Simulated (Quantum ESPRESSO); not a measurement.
Quantum ESPRESSO run on SiRu (Pm-3m, 2 atoms in the cell): self-consistent single point

Method: LDA (PZ), GBRV 1.5 ultrasoft (LDA) pseudopotentials (plane waves; Quantum ESPRESSO 7.5).

This input was run:

```fortran
&control
  calculation = 'scf',
  prefix = 'run',
  outdir = './tmp',
  pseudo_dir = './',
  tprnfor = .true.,
  tstress = .true.,
/
&system
  ibrav = 0,
  celldm(1) = 5.5106681465,
  nat = 2,
  ntyp = 2,
  ecutwfc = 40,
  ecutrho = 320,
  occupations = 'smearing',
  smearing = 'fermi-dirac',
  degauss = 0.0073499,
/
&electrons
  conv_thr = 1.0d-10,
/
ATOMIC_SPECIES
Si    28.0850  si_lda_v1.uspp.F.UPF
Ru   101.0700  ru_lda_v1.2.uspp.F.UPF
ATOMIC_POSITIONS crystal
Si    0.5000000000    0.5000000000    0.5000000000
Ru    0.0000000000    0.0000000000    0.0000000000
K_POINTS automatic
8 8 8  0 0 0
CELL_PARAMETERS alat
   1.0000000000     0.0000000000     0.0000000000
   0.0000000000     1.0000000000     0.0000000000
   0.0000000000     0.0000000000     1.0000000000
```

Output, abridged:

```
     Message from routine setup:
     using ibrav=0 with symmetry is DISCOURAGED, use correct ibrav instead
     G-vector sticks info
     --------------------
     sticks:   dense  smooth     PW     G-vecs:    dense   smooth      PW
     Sum         777     385    137                16279     5743    1141

     bravais-lattice index     =            0
     lattice parameter (alat)  =       5.5107  a.u.
     unit-cell volume          =     167.3450 (a.u.)^3
     number of atoms/cell      =            2
     number of atomic types    =            2
     number of electrons       =        20.00
     number of Kohn-Sham states=           14
     kinetic-energy cutoff     =      40.0000  Ry
     charge density cutoff     =     320.0000  Ry
     scf convergence threshold =      1.0E-10
     mixing beta               =       0.7000
     number of iterations used =            8  plain     mixing
     Exchange-correlation= SLA  PZ   NOGX NOGC
                           (   1   1   0   0   0   0   0)

     crystal axes: (cart. coord. in units of alat)
               a(1) = (   1.000000   0.000000   0.000000 )
               a(2) = (   0.000000   1.000000   0.000000 )
               a(3) = (   0.000000   0.000000   1.000000 )

     reciprocal axes: (cart. coord. in units 2 pi/alat)
               b(1) = (  1.000000  0.000000  0.000000 )
               b(2) = (  0.000000  1.000000  0.000000 )
               b(3) = (  0.000000  0.000000  1.000000 )

     ./si_lda_v1.uspp.F.UPF
     Pseudo is Ultrasoft + core correction, Zval =  4.0
     Using radial grid of  899 points,  6 beta functions with:
     Q(r) pseudized with  8 coefficients,  rinner =    0.900   0.900   0.900
                                                       0.900   0.900

     ./ru_lda_v1.2.uspp.F.UPF
     Pseudo is Ultrasoft + core correction, Zval = 16.0
     Using radial grid of  967 points,  6 beta functions with:
     Q(r) pseudized with  8 coefficients,  rinner =    1.300   1.300   1.300
                                                       1.300   1.300

     atomic species   valence    mass     pseudopotential
     Si                4.00    28.08500     Si( 1.00)
     Ru               16.00   101.07000     Ru( 1.00)

     48 Sym. Ops., with inversion, found

   Cartesian axes

     site n.     atom                  positions (alat units)
         1        Si     tau(   1) = (   0.5000000   0.5000000   0.5000000  )
         2        Ru     tau(   2) = (   0.0000000   0.0000000   0.0000000  )

     number of k points=    35  Fermi-Dirac smearing, width (Ry)=  0.0073
                       cart. coord. in units 2pi/alat
        k(    1) = (   0.0000000   0.0000000   0.0000000), wk =   0.0039062
        k(    2) = (   0.0000000   0.0000000   0.1250000), wk =   0.0234375
        k(    3) = (   0.0000000   0.0000000   0.2500000), wk =   0.0234375
   [... 32 lines left out ...]

     Dense  grid:    16279 G-vectors     FFT dimensions: (  32,  32,  32)

     Smooth grid:     5743 G-vectors     FFT dimensions: (  24,  24,  24)

     Initial potential from superposition of free atoms

     starting charge      18.9994, renormalised to      20.0000

     negative rho (up, down):  7.225E-02 0.000E+00

     Self-consistent Calculation

     iteration #  1     ecut=    40.00 Ry     beta= 0.70
     Davidson diagonalization with overlap
     ethr =  1.00E-02,  avg # of iterations =  3.1

     negative rho (up, down):  7.193E-02 0.000E+00

     total energy              =    -203.00069706 Ry
     estimated scf accuracy    <       2.04415103 Ry

     iteration #  2     ecut=    40.00 Ry     beta= 0.70
     Davidson diagonalization with overlap
     ethr =  1.00E-02,  avg # of iterations =  2.2

     negative rho (up, down):  7.132E-02 0.000E+00

     total energy              =    -203.22085711 Ry
     estimated scf accuracy    <       6.02014165 Ry

     iteration #  3     ecut=    40.00 Ry     beta= 0.70
     Davidson diagonalization with overlap
     ethr =  1.00E-02,  avg # of iterations =  2.1

     negative rho (up, down):  7.044E-02 0.000E+00

     total energy              =    -204.16829529 Ry
     estimated scf accuracy    <       0.01235336 Ry

   [... 7 blocks of this kind left out ...]

     iteration # 11     ecut=    40.00 Ry     beta= 0.70
     Davidson diagonalization with overlap
     ethr =  7.13E-12,  avg # of iterations =  1.7

     negative rho (up, down):  7.106E-02 0.000E+00

     total energy              =    -204.17290593 Ry
     estimated scf accuracy    <          1.2E-10 Ry

     iteration # 12     ecut=    40.00 Ry     beta= 0.70
     Davidson diagonalization with overlap
     ethr =  6.14E-13,  avg # of iterations =  2.1

     negative rho (up, down):  7.106E-02 0.000E+00

     End of self-consistent calculation

          k = 0.0000 0.0000 0.0000 (   739 PWs)   bands (ev):

   -53.3086 -23.2987 -23.2987 -23.2987   6.2796  14.3017  14.3017  18.5720
    18.5720  18.5720  22.0664  22.0664  22.0664  28.9418

          k = 0.0000 0.0000 0.1250 (   731 PWs)   bands (ev):

   -53.3053 -23.3411 -23.2950 -23.2950   6.5829  14.3083  14.4241  17.9966
    17.9966  18.6196  21.1272  22.8611  22.8611  28.2210

   [... 33 blocks of this kind left out ...]

     the Fermi energy is    19.6386 ev

!    total energy              =    -204.17290593 Ry
     estimated scf accuracy    <          2.0E-12 Ry
     smearing contrib. (-TS)   =      -0.00062610 Ry
     internal energy E=F+TS    =    -204.17227983 Ry

     The total energy is F=E-TS. E is the sum of the following terms:
     one-electron contribution =     -56.28431488 Ry
     hartree contribution      =      41.17535220 Ry
     xc contribution           =     -30.39059447 Ry
     ewald contribution        =    -158.67272268 Ry

     convergence has been achieved in  12 iterations

     negative rho (up, down):  7.106E-02 0.000E+00

     Forces acting on atoms (cartesian axes, Ry/au):

     atom    1 type  1   force =     0.00000000    0.00000000    0.00000000
     atom    2 type  2   force =     0.00000000    0.00000000    0.00000000

     Total force =     0.000000     Total SCF correction =     0.000000

     negative rho (up, down):  7.106E-02 0.000E+00
          total   stress  (Ry/bohr**3)                   (kbar)     P=      -68.17
  -0.00046341   0.00000000   0.00000000          -68.17        0.00        0.00
   0.00000000  -0.00046341   0.00000000            0.00      -68.17        0.00
   0.00000000   0.00000000  -0.00046341            0.00        0.00      -68.17

   JOB DONE.
```

The run converged in 12 iterations.

The starting cell comes from a database of computed structures (which also holds hypothetical and non-ambient phases and stackings), without a prior relaxation at this level. Spin polarisation is off. With a pressure of about -7 GPa the cell is away from its equilibrium volume at this level.
